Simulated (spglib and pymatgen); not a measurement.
Space group R-3m, hexagonal axes (No. 166); a = 4.025 Å, b = 4.025 Å, c = 31.406 Å, α = 90.00°, β = 90.00°, γ = 120.00°

```csv
atom,site,symmetry,x,y,z
Pr,6c,3m,0.0000,0.0000,0.3816
Zn,6c,3m,0.0000,0.0000,0.1960
P,6c,3m,0.0000,0.0000,0.1147
O,6c,3m,0.0000,0.0000,0.3050
```

Question: List the strongest reflections for neutron radiation (λ = 1.5401 Å).

Answer: Simulated powder pattern, neutron, λ = 1.5401 Å (kinematic, ideal powder, no thermal factors, coherent scattering alone; the 30 strongest lines at most, above 1 %, up to 2θ = 90°):

| 2θ (°) | I/Imax (%) | hkl |
|---|---|---|
| 16.92 | 2.4 | (0006) |
| 26.16 | 37 | (0 1 -1 2) |
| 27.98 | 27 | (1 0 -1 4) |
| 34.22 | 24 | (0 0 0 12) |
| 34.37 | 1.1 | (0 1 -1 8) |
| 38.54 | 75 | (1 0 -1 10) |
| 45.00 | 100 | (1 1 -2 0) |
| 48.19 | 11 | (0 1 -1 14) |
| 48.41 | 2.0 | (1 1 -2 6) |
| 52.79 | 10 | (2 0 -2 2) |
| 53.52 | 33 | (1 0 -1 16) |
| 53.82 | 8.5 | (0 2 -2 4) |
| 57.72 | 59 | (1 1 -2 12) |
| 60.71 | 35 | (0 2 -2 10) |
| 62.07 | 1.1 | (1 0 -1 19) |
| 65.07 | 3.4 | (0 1 -1 20) |
| 68.05 | 6.5 | (2 0 -2 14) |
| 71.31 | 17 | (1 0 -1 22) |
| 71.48 | 2.7 | (1 1 -2 18) |
| 71.83 | 13 | (1 2 -3 2) |
| 72.44 | 21 | (0 2 -2 16) |
| 72.70 | 11 | (2 1 -3 4) |
| 78.67 | 49 | (2 1 -3 10) |
| 82.61 | 2.5 | (2 0 -2 20) |
| 83.03 | 41 | (3 0 -3 0) |
| 84.86 | 33 | (0 1 -1 26) |
| 85.35 | 10.0 | (1 2 -3 14) |
| 88.42 | 13 | (0 2 -2 22) |
| 89.49 | 34 | (2 1 -3 16) |

The structure is the DFT-relaxed one (GGA, GGA+U or r2SCAN) of Materials Project entry mp-13206. By spglib and pymatgen, symprec 0.01 Å.
